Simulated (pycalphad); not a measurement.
All values are pycalphad results on the COST 507 light-alloy database (1999) (1 atm), not direct measurements. No gas phase is included, though pure Zn would boil below 1450 K. These are 1990s assessments: newer ones move some temperatures and phases. Kinetics are ignored, which matters at the lower temperatures.

**Zn-12.37Cr (wt.%): equilibrium cooling sequence**

```csv
T (K),phases above,phases below
1412.5,liquid,bcc + liquid
762 ± 2,bcc + liquid,bcc + CRZN13
```

Changes were sought between steps of 40 K, so a narrower field can be missed.

Database names, with the compositions (at.%) that they take in these runs: CRZN13: Zn 93 Cr 7.
